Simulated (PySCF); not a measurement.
Gas-phase reaction: 3 GeH2 + 2 Cl2 ⇌ GeCl4 + 2 GeH3

Computed with PySCF (xtb for GFN2) and rigid-rotor harmonic-oscillator thermochemistry at 1 bar. † marks an energy on the PBE0/def2-TZVP geometry and frequencies; other levels use their own. MP2 and CCSD(T) freeze the core. 6-31G* has spherical d functions here. Open shells (unrestricted): GeH3 (multiplicity 2); the rest are closed-shell singlets. GFN2 has no spin-polarisation term. B3LYP is the form with VWN-RPA correlation. Ge: all electrons, no relativistic terms. GeH2, GeH3: computed as isolated molecules; such fragments, hydroxides, amides, oligomers or adducts are transient or little studied in the gas. MP2 isn't extrapolated to the basis-set limit; its ΔH°(298 K) is -948.6 kJ in def2-SVP and -927.9 kJ in def2-TZVPP. CCSD(T) isn't extrapolated to the basis-set limit; its ΔH°(298 K) is -861.8 kJ in def2-SVP and -853.2 kJ in def2-TZVPP. The harmonic model lacks anharmonicity and excited electronic states, which grow with temperature; levels with a mode under 35 cm⁻¹ are left out.

```tsv
level	ΔE electronic, kJ	ΔH°(298 K), kJ	ΔS°(298 K), J/K	ΔG°(1200 K), kJ
B3LYP/def2-TZVP†	-778	-756	-298	-409
CCSD(T)/def2-TZVPP†	-875	-853	-298	-506
GFN2-xTB	-476	-457	-285	-126
HF/6-31G*	-908	-886	-303	-531
M06-2X/def2-TZVP†	-891	-869	-298	-522
MP2/def2-TZVPP†	-949	-928	-298	-581
PBE/def2-TZVP†	-809	-787	-298	-440
PBE0/def2-SVP†	-908	-887	-298	-540
PBE0/def2-TZVP	-863	-842	-298	-495
LDA/def2-TZVP†	-886	-865	-298	-518
```
ΔH° is lowest at MP2/def2-TZVPP† and highest at GFN2-xTB. No reference value is set beside these.
